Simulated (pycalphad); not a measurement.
Computed with pycalphad from the COST 507 light-alloy database (1999), at 1 atm. No gas phase is included, though pure Zn would boil below 1410 K. These are 1990s assessments: newer ones move some temperatures and phases. Phase fractions are per mole of atoms.

Q: Give the equilibrium state of Zn-49.5Cr (at.%) at 1410 K.

A: 
```
T = 1410.00 K, P = 101325 Pa, N = 1 mol of atoms
G = -80287 J/mol, H = 40867 J/mol, S = 85.92 J/(mol K)  (SER reference)
chemical potentials (J/mol): Zn -98011, Cr -62205
phase             fraction      x(Zn)      x(Cr)
LIQUID              0.5934     0.8509     0.1491
BCC_A2              0.4066   3.22e-05     1.0000
```

Q: Give the equilibrium state of Zn-49.5Cr (at.%) at 730 K.

A: 
```
T = 730.00 K, P = 101325 Pa, N = 1 mol of atoms
G = -29977 J/mol, H = 11234 J/mol, S = 56.45 J/(mol K)  (SER reference)
chemical potentials (J/mol): Zn -37034, Cr -22777
phase             fraction      x(Zn)      x(Cr)
CRZN13              0.5438     0.9286     0.0714
BCC_A2              0.4562   4.92e-05     1.0000
```

Database names, with the compositions (at.%) that they take in these runs: CRZN13: Zn 93 Cr 7. BCC_A2 is bcc.
